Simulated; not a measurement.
An input for the program (KBaLaWO6 (F-43m)):

```yaml
crystal:
  lattice:
    - [0.0, 4.34454689, 4.34454689]
    - [4.34454689, 0.0, 4.34454689]
    - [4.34454689, 4.34454689, 0.0]
  atoms:
    - { symbol: K, position: [0.25, 0.25, 0.25] }
    - { symbol: Ba, position: [0.75, 0.75, 0.75] }
    - { symbol: La, position: [0.0, 0.0, 0.0] }
    - { symbol: W, position: [0.5, 0.5, 0.5] }
    - { symbol: O, position: [0.72548586, 0.27451414, 0.27451414] }
    - { symbol: O, position: [0.27451414, 0.72548586, 0.72548586] }
    - { symbol: O, position: [0.72548586, 0.72548586, 0.27451414] }
    - { symbol: O, position: [0.27451414, 0.27451414, 0.72548586] }
    - { symbol: O, position: [0.27451414, 0.72548586, 0.27451414] }
    - { symbol: O, position: [0.72548586, 0.27451414, 0.72548586] }
kpoints:
  mp_grid: { grid: [8, 8, 8] }
hamiltonian:
  xc: pbe
  pseudopotentials: { kind: paw, paw: { folder: soft_1 } }
scf:
  occupations: { method: fixed }
gw:
  n_empty_bands: 112
  ecut_chi: 110
  qp_bands: [v1, c1]
  qp_kpoints: []
  bse:
    transition_bands: [v4, c3]
    qp_source: scissors
    spin: singlet
    broadening: 0.05
    e_max: 6
    de: 0.05
    n_excitons: 8
    scissors: 1.218
```

```sh
dft run input.yaml --threads 2 --pin off --max-ram 92160MiB --backend cuda --events-out ev --progress --plain --runs-dir out --devices 1 --max-vram 13GiB
```

**Question.** How long will it take on 1 × NVIDIA H100 80GB HBM3 (shared by 6 runs) with 2 threads of AMD EPYC 7R13 (Zen 3), shared host, and how much memory?

It took 2.8 min; on shared hardware allow 83 s to 5.6 min. Peak host memory was 4.3 GiB. The sizes that set the cost: 3143 plane waves a state, 29 irreducible k points, 152 bands summed, 411 plane waves in the screening, 6252 rows in the electron-hole matrix and 10 SCF cycles.

The kernel grows as the square of the matrix size, and full diagonalisation as its cube.

[Paths, hosts, dates, memory and timing lines, banners, echoed tables and standing remarks are left out of the program output.]

[Logs are printed without paths, hosts, clocks, repeated set-up lines and the standing remarks that a program may print on its own settings, such as how far it seeks lower states.]

[Runs of the session that timed out or met a known fault of the program may be left out.]

[Cells called generated may have been cut or substituted from an entry of the Crystallography Open Database or the Materials Project.]

[Hosts, paths, dates, database ids (printed as entryN), source tags and the programs' standing remarks are cut or masked in the printed files.]
